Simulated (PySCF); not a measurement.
Gas-phase reaction: 4 HPO3 + H2 = 4 HPO2 + 2 HO2

Energies from PySCF (xtb for GFN2), thermal terms from the rigid-rotor harmonic-oscillator model, ideal gas at 1 bar. † marks an energy on the PBE0/def2-TZVP geometry and frequencies; other levels use their own. MP2 and CCSD(T) freeze the core. 6-31G* has spherical d functions here. Open shells (unrestricted): HO2 (multiplicity 2); the rest are closed-shell singlets. GFN2 has no spin-polarisation term. B3LYP is the form with VWN-RPA correlation. HPO3, HPO2: computed as isolated molecules; such fragments, hydroxides, amides, oligomers or adducts are transient or little studied in the gas. MP2 isn't extrapolated to the basis-set limit; its ΔH°(298 K) is 883.1 kJ in def2-SVP and 1113.0 kJ in def2-TZVPP. CCSD(T) isn't extrapolated to the basis-set limit; its ΔH°(298 K) is 732.0 kJ in def2-SVP and 958.1 kJ in def2-TZVPP. The harmonic model lacks anharmonicity and excited electronic states, which grow with temperature; levels with a mode under 35 cm⁻¹ are left out. Internal rotation in HPO3, HPO2 is treated as a harmonic vibration of one conformer, which makes the entropy rough.

```tsv
level	ΔE electronic, kJ	ΔH°(298 K), kJ	ΔS°(298 K), J/K	ΔG°(1400 K), kJ
B3LYP/6-31G*	751	747	253	413
B3LYP/def2-TZVP†	902	897	256	556
BLYP/def2-TZVP†	853	849	256	508
CCSD(T)/def2-SVP†	737	732	256	391
CCSD(T)/def2-TZVPP†	963	958	256	617
GFN2-xTB	929	931	244	614
HF/6-31G*	723	721	260	373
HF/def2-TZVP†	878	874	256	533
MP2/def2-SVP†	888	883	256	542
PBE0/def2-TZVP	946	941	256	600
ωB97X-V/def2-TZVP†	946	942	256	601
```
ΔH° is lowest at HF/6-31G* and highest at CCSD(T)/def2-TZVPP†. No reference value is set beside these.
